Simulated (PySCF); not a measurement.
B3LYP has the VWN-RPA correlation part, as in Gaussian. 

Z-matrix (Å, degrees):
```
C
C 1 1.2883
H 2 1.0753 1 150.13
C 1 1.4717 2 151.81 3 0.00
H 4 1.0908 1 111.61 2 0.02
H 4 1.0934 5 108.73 1 -122.03
H 4 1.0934 5 108.73 6 -115.94
C 1 1.5051 2 64.71 3 -179.99
H 8 1.0904 1 119.70 2 -105.75
H 8 1.0904 9 113.45 1 150.35
```
Charge 0, spin multiplicity 1.

**Question.** Give the dipole moment, HOMO–LUMO gap, LUMO, HOMO and total energy at the level PySCF with B3LYP-D3(BJ)/def2-TZVP.

**Answer.** 
```json
{
 "dipole_moment": "0.92 D",
 "HOMO–LUMO gap": "6.94 eV",
 "LUMO": "0.30 eV",
 "HOMO": "-6.65 eV",
 "total_energy": "-156.0165 Ha"
}
```
